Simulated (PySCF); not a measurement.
Gas-phase reaction: 6 CF₄ + C₄H₆ (butadiene) ⇌ 4 C₂F₆ + C₂H₆

Energies from PySCF, thermal terms from the rigid-rotor harmonic-oscillator model, ideal gas at 1 bar. † marks an energy on the PBE0/def2-TZVP geometry and frequencies; other levels use their own. 6-31G* has spherical d functions here. All species are closed-shell singlets. B3LYP is the form with VWN-RPA correlation. The harmonic model lacks anharmonicity and excited electronic states, which grow with temperature; levels with a mode under 35 cm⁻¹ are left out. Internal rotation in C₄H₆ (butadiene), C₂F₆, C₂H₆ is treated as a harmonic vibration of one conformer, which makes the entropy rough.

```csv
level,"ΔE electronic, kJ","ΔH°(298 K), kJ","ΔS°(298 K), J/K","ΔG°(800 K), kJ"
B3LYP/6-31G*,0,13,-280,229
BLYP/def2-TZVP†,50,64,-291,289
HF/6-31G*,60,74,-297,304
M06-2X/def2-TZVP†,7,20,-291,245
PBE/def2-SVP,0,13,-280,229
PBE/def2-TZVP†,7,21,-291,246
```
ΔH° is lowest at PBE/def2-SVP and highest at HF/6-31G*. No reference value is set beside these.
